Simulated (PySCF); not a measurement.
Isomers of C3H4O. Gas-phase values, no solvent. One relaxed conformer stands for each flexible species; it need not be the lowest. Strings in code marks are SMILES.

The four lowest singlet excitations (Tamm–Dancoff). Calculation: PySCF with PBE-D3(BJ)/def2-TZVP. Excitations are Tamm–Dancoff values on a coarser integration grid. The basis has no diffuse functions, so Rydberg states are missing or too high.

```tsv
state	energy (eV)	wavelength (nm)	oscillator strength
S1	6.24	199	0.030
S2	6.34	195	0.022
S3	6.55	189	0.020
S4	6.79	183	0.007
```

Problem. Say which member gives these states.
(A) `OC1=CC1` (H–O–C–C torsion 180°)
(B) `C=C=CO`
(C) `C1[C@@H]2O[C@H]12`
(D) `C=CC=O` (C–C–C–O torsion 180°)

Solution. C, `C1[C@@H]2O[C@H]12`
